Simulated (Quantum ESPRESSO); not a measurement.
## Quantum ESPRESSO run on Li₃In (P1, 4 atoms in the cell): self-consistent single point

Method of the run: PBEsol, GBRV 1.5 ultrasoft (PBESOL) pseudopotentials (plane waves; Quantum ESPRESSO).

Input as run:

```fortran
&CONTROL
   calculation = 'scf'
   prefix = 'li3in'
   outdir = './tmp'
   pseudo_dir = './'
   tprnfor = .true.
   tstress = .true.
/
&SYSTEM
   ibrav = 0
   nat = 4
   ntyp = 2
   ecutwfc = 40
   ecutrho = 200
   occupations = 'smearing'
   smearing = 'gauss'
   degauss = 0.0099958
/
&ELECTRONS
   conv_thr = 1.0d-9
   mixing_beta = 0.3
/
ATOMIC_SPECIES
Li     6.9400  li_pbesol_v1.4.uspp.F.UPF
In   114.8180  in_pbesol_v1.4.uspp.F.UPF
CELL_PARAMETERS {bohr}
   0.0000000000     6.2237562997     6.2237562997
   6.2237562997     0.0000000000     6.2237562997
   6.2237562997     6.2237562997     0.0000000000
ATOMIC_POSITIONS {crystal}
Li    0.2430230000    0.2549830000    0.2514610000
Li    0.7556110000    0.7469210000    0.7458680000
Li    0.5030930000    0.4956870000    0.5035170000
In   -0.0017270000    0.0024100000   -0.0008460000
K_POINTS {automatic}
6 6 6  0 0 0
```

Output, abridged:

```
     G-vector sticks info
     --------------------
     sticks:   dense  smooth     PW     G-vecs:    dense   smooth      PW
     Sum        1069     847    253                23049    16457    2733

     bravais-lattice index     =            0
     lattice parameter (alat)  =       8.8017  a.u.
     unit-cell volume          =     482.1562 (a.u.)^3
     number of atoms/cell      =            4
     number of atomic types    =            2
     number of electrons       =        22.00
     number of Kohn-Sham states=           15
     kinetic-energy cutoff     =      40.0000  Ry
     charge density cutoff     =     200.0000  Ry
     scf convergence threshold =      1.0E-09
     mixing beta               =       0.3000
     number of iterations used =            8  plain     mixing
     Exchange-correlation= SLA  PW   PSX  PSC
                           (   1   4  10   8   0   0   0)

     crystal axes: (cart. coord. in units of alat)
               a(1) = (   0.000000   0.707107   0.707107 )
               a(2) = (   0.707107   0.000000   0.707107 )
               a(3) = (   0.707107   0.707107   0.000000 )

     reciprocal axes: (cart. coord. in units 2 pi/alat)
               b(1) = ( -0.707107  0.707107  0.707107 )
               b(2) = (  0.707107 -0.707107  0.707107 )
               b(3) = (  0.707107  0.707107 -0.707107 )

     ./li_pbesol_v1.4.uspp.F.UPF
     Pseudo is Ultrasoft, Zval =  3.0
     Using radial grid of  751 points,  5 beta functions with:
     Q(r) pseudized with 10 coefficients,  rinner =    1.150   1.150   1.150

     ./in_pbesol_v1.4.uspp.F.UPF
     Pseudo is Ultrasoft + core correction, Zval = 13.0
     Using radial grid of  889 points,  6 beta functions with:
     Q(r) pseudized with  6 coefficients,  rinner =    1.400   1.400   1.400
                                                       1.400   1.400

     atomic species   valence    mass     pseudopotential
     Li                3.00     6.94000     Li( 1.00)
     In               13.00   114.81800     In( 1.00)

     No symmetry found

   Cartesian axes

     site n.     atom                  positions (alat units)
         1        Li     tau(   1) = (   0.3581100   0.3496530   0.3521434  )
         2        Li     tau(   2) = (   1.0555612   1.0617060   1.0624506  )
         3        Li     tau(   3) = (   0.7065439   0.7117808   0.7062441  )
         4        In     tau(   4) = (   0.0011059  -0.0018194   0.0004830  )

     number of k points=   112  Gaussian smearing, width (Ry)=  0.0100

     Number of k-points >= 100: set verbosity='high' to print them.

     Dense  grid:    23049 G-vectors     FFT dimensions: (  40,  40,  40)

     Smooth grid:    16457 G-vectors     FFT dimensions: (  36,  36,  36)

     Initial potential from superposition of free atoms

     starting charge      19.1476, renormalised to      22.0000

     Self-consistent Calculation

     iteration #  1     ecut=    40.00 Ry     beta= 0.30
     Davidson diagonalization with overlap
     ethr =  1.00E-02,  avg # of iterations =  2.7

     total energy              =    -172.70059009 Ry
     estimated scf accuracy    <      14.03887129 Ry

     iteration #  2     ecut=    40.00 Ry     beta= 0.30
     Davidson diagonalization with overlap
     ethr =  1.00E-02,  avg # of iterations =  2.1

     total energy              =    -176.40105873 Ry
     estimated scf accuracy    <       0.25994581 Ry

     iteration #  3     ecut=    40.00 Ry     beta= 0.30
     Davidson diagonalization with overlap
     ethr =  1.18E-03,  avg # of iterations =  2.7

     total energy              =    -176.34489018 Ry
     estimated scf accuracy    <       0.10059962 Ry

   [... 8 blocks of this kind left out ...]

     iteration # 12     ecut=    40.00 Ry     beta= 0.30
     Davidson diagonalization with overlap
     ethr =  3.70E-11,  avg # of iterations =  3.1

     total energy              =    -176.36903145 Ry
     estimated scf accuracy    <          4.7E-09 Ry

     iteration # 13     ecut=    40.00 Ry     beta= 0.30
     Davidson diagonalization with overlap
     ethr =  2.12E-11,  avg # of iterations =  2.0

     End of self-consistent calculation

     Number of k-points >= 100: set verbosity='high' to print the bands.

     the Fermi energy is     4.6626 ev

!    total energy              =    -176.36903146 Ry
     estimated scf accuracy    <          1.9E-10 Ry
     smearing contrib. (-TS)   =      -0.00178653 Ry
     internal energy E=F+TS    =    -176.36724492 Ry

     The total energy is F=E-TS. E is the sum of the following terms:
     one-electron contribution =     -84.69650098 Ry
     hartree contribution      =      48.60953280 Ry
     xc contribution           =     -47.31700125 Ry
     ewald contribution        =     -92.96327548 Ry

     convergence has been achieved in  13 iterations

     Forces acting on atoms (cartesian axes, Ry/au):

     atom    1 type  1   force =    -0.00189797    0.00189813    0.00068756
     atom    2 type  1   force =     0.00252484   -0.00034675   -0.00072762
     atom    3 type  1   force =     0.00018353   -0.00207636    0.00030321
     atom    4 type  2   force =    -0.00081040    0.00052499   -0.00026315

     Total force =     0.004488     Total SCF correction =     0.000003

          total   stress  (Ry/bohr**3)                   (kbar)     P=       -4.82
  -0.00003288   0.00000188   0.00000332           -4.84        0.28        0.49
   0.00000188  -0.00003272  -0.00000689            0.28       -4.81       -1.01
   0.00000332  -0.00000689  -0.00003280            0.49       -1.01       -4.82

   JOB DONE.
```

The run converged in 13 iterations.

The starting cell comes from a database of computed structures (which also holds hypothetical and non-ambient phases and stackings), without a prior relaxation at this level. Its atoms were displaced at random from the sites of space group no. 225.

Cost on one core of a shared machine: roughly 2 min.
